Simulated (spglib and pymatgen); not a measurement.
# CeRu3C in Pm-3m

Space group Pm-3m (No. 221); a = b = c = 4.159 Å, α = β = γ = 90.00°

| atom | site | symmetry | x | y | z |
|---|---|---|---|---|---|
| Ce | 1b | m-3m | 0.5000 | 0.5000 | 0.5000 |
| Ru | 3d | 4/mm.m | 0.0000 | 0.0000 | 0.5000 |
| C | 1a | m-3m | 0.0000 | 0.0000 | 0.0000 |

Problem. Generate every atomic position in the conventional cell.

Solution. 5 atoms, in fractional coordinates:

| atom | x | y | z |
|---|---|---|---|
| Ce | 0.5000 | 0.5000 | 0.5000 |
| Ru | 0.0000 | 0.0000 | 0.5000 |
| Ru | 0.0000 | 0.5000 | 0.0000 |
| Ru | 0.5000 | 0.0000 | 0.0000 |
| C | 0.0000 | 0.0000 | 0.0000 |

Coordinates from mp-1206127 of the Materials Project (computed, not measured). Worked out with spglib and pymatgen to 0.01 Å.
